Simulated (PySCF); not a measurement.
Gas-phase reaction: Al + H → AlH

Energies from PySCF (xtb for GFN2), thermal terms from the rigid-rotor harmonic-oscillator model, ideal gas at 1 bar. Table values come from the NASA 1993 polynomials. After a fit of one offset per element over all species, the range-separated, M06-2X, PBE0/def2-QZVP and CCSD(T)/def2-TZVPP enthalpies, where run, lie to one side of the table for AlH (-36 kJ/mol): a fault of the table's entry, another state or a shared error of the levels is possible; this was not checked at source. † marks an energy on the PBE0/def2-TZVP geometry and frequencies; other levels use their own. Open shells (unrestricted): Al (multiplicity 2), H (multiplicity 2); the rest are closed-shell singlets. GFN2 has no spin-polarisation term. Spin-orbit splitting is ignored; it lowers the true energy and changes the entropy of Al. The table's entry may be an old estimate for AlH (not checked at source).

GFN2-xTB gives ΔH°(298 K) = -490.8 kJ.

Task: What does PBE0/def2-SVP† give, and where does the table lie?

Result: PBE0/def2-SVP†: -281.9 kJ. Table: -288.3 kJ.
